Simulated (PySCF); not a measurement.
A structure optimised at B3LYP-D3(BJ)/def2-SVP, used in a PySCF frequency run:

```
Al
F 1 1.6755
C 1 1.9477 2 117.49
H 3 1.1016 1 112.85 2 -170.88
H 3 1.1034 4 108.39 1 -123.11
H 3 1.1044 4 107.74 5 -115.26
As 1 2.4367 2 115.61 3 -176.97
H 7 1.5302 1 90.58 2 -48.79
H 7 1.5320 8 92.90 1 90.51
```

Task: Write its SMILES and formula.

Result: [CH3][Al]([F])[AsH2], CH₅AlAsF

Task: What are its rotational constants (standard atomic weights)?

Result: 5.6304, 1.5833, 1.2590 GHz
